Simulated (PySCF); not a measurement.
Gas-phase reaction: AlH + F2 + O ⇌ AlF2OH

Method: PySCF energies plus ideal-gas RRHO corrections (1 bar). † marks an energy on the PBE0/def2-TZVP geometry and frequencies; other levels use their own. MP2 freezes the core. Open shells (unrestricted): O (multiplicity 3); the rest are closed-shell singlets. Spin-orbit splitting is ignored; it lowers the true energy and changes the entropy of O. AlF2OH: computed as isolated molecules; such fragments, hydroxides, amides, oligomers or adducts are transient or little studied in the gas. MP2 isn't extrapolated to the basis-set limit.

M06-2X/def2-TZVP† gives ΔH°(298 K) = -1640 kJ.

What do r2SCAN/def2-TZVP†, MP2/def2-TZVPP†, PBE0/def2-TZVP give?

r2SCAN/def2-TZVP†: -1631 kJ; MP2/def2-TZVPP†: -1696 kJ; PBE0/def2-TZVP: -1590 kJ. For scale, ΔH°(298 K) is -1640 kJ at this level, -1606 kJ at ωB97M-V/def2-TZVP†, and runs from -1955 to -1375 kJ over the 20 levels computed.
